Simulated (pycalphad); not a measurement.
Source of the numbers: pycalphad with the COST 507 light-alloy database (1999); pressure 1 atm. The data set is of 1999 and partly superseded. Amounts are mole fractions of atoms.

Q: Give the equilibrium state of W-90.4Al (at.%) at 1325 K.

A: 
```
T = 1325.00 K, P = 101325 Pa, N = 1 mol of atoms
G = -70701 J/mol, H = 30931 J/mol, S = 76.70 J/(mol K)  (SER reference)
chemical potentials (J/mol): W -93937, Al -68233
phase             fraction       x(W)      x(Al)
LIQUID              0.5486     0.0104     0.9896
AL4W                0.4514     0.2000     0.8000
```

Q: Give the equilibrium state of W-90.4Al (at.%) at 1100 K.

A: 
```
T = 1100.00 K, P = 101325 Pa, N = 1 mol of atoms
G = -54182 J/mol, H = 22264 J/mol, S = 69.50 J/(mol K)  (SER reference)
chemical potentials (J/mol): W -91643, Al -50204
phase             fraction       x(W)      x(Al)
AL5W                0.5722     0.1667     0.8333
LIQUID              0.4278     0.0015     0.9985
```

Database names, with the compositions (at.%) that they take in these runs: AL4W: Al 80 W 20; AL5W: Al 83 W 17.
